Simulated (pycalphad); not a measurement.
Computed with pycalphad from the COST 507 light-alloy database (1999), at 1 atm. The database dates from 1999; later assessments differ in places, in temperatures and in the compounds included. Amounts are mole fractions of atoms.

**Question.** Give the equilibrium state of Mg-12.4Zn (at.%) at 152 °C.

**Answer.** 
```
T = 425.00 K, P = 101325 Pa, N = 1 mol of atoms
G = -17004 J/mol, H = 1092 J/mol, S = 42.58 J/(mol K)  (SER reference)
chemical potentials (J/mol): Mg -14517, Zn -34573
phase             fraction      x(Mg)      x(Zn)
HCP_A3              0.7729     0.9924     0.0076
MGZN                0.2271     0.4800     0.5200
```

**Question.** Give the equilibrium state of Mg-12.4Zn (at.%) at 427 °C.

**Answer.** hcp, fraction 0.508, with 2.3 Zn at.%; liquid, fraction 0.492, with 22.9 Zn at.%.

Database names, with the compositions (at.%) that they take in these runs: MGZN: Zn 52 Mg 48. HCP_A3 is hcp.
